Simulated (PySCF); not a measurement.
Delta-SCF ions had no search for a lower state. Excitations are Tamm–Dancoff values on a coarser integration grid. The basis has no diffuse functions, so Rydberg states are missing or too high.

Z-matrix (Å, degrees):
```
N
H 1 1.0220
Si 1 1.7066 2 113.42
N 3 1.6073 1 118.96 2 -0.01
H 4 1.0199 3 119.83 1 179.95
Si 1 1.7499 2 117.08 3 -179.96
H 6 1.4915 1 106.83 2 -179.79
H 6 1.4952 7 109.90 1 120.39
H 6 1.4952 7 109.93 8 119.24
H 3 1.4964 4 133.66 5 0.01
```
Charge 0, multiplicity 1.

Q: Predict the HOMO–LUMO gap, vertical ionisation energy (Delta-SCF), brightest of the four lowest singlets (TDA), LUMO, total energy, dipole moment, S1 oscillator strength and HOMO from PBE-D3(BJ)/def2-TZVP run with PySCF.

A: 
```
Quantity                                           Result
-------------------------------------------  ------------
HOMO–LUMO gap                                     4.34 eV
vertical ionisation energy (Delta-SCF)            8.81 eV
brightest of the four lowest singlets (TDA)       5.29 eV
LUMO                                             -1.45 eV
total energy                                 -691.7562 Ha
dipole moment                                      2.14 D
S1 oscillator strength                              0.001
HOMO                                             -5.79 eV
```
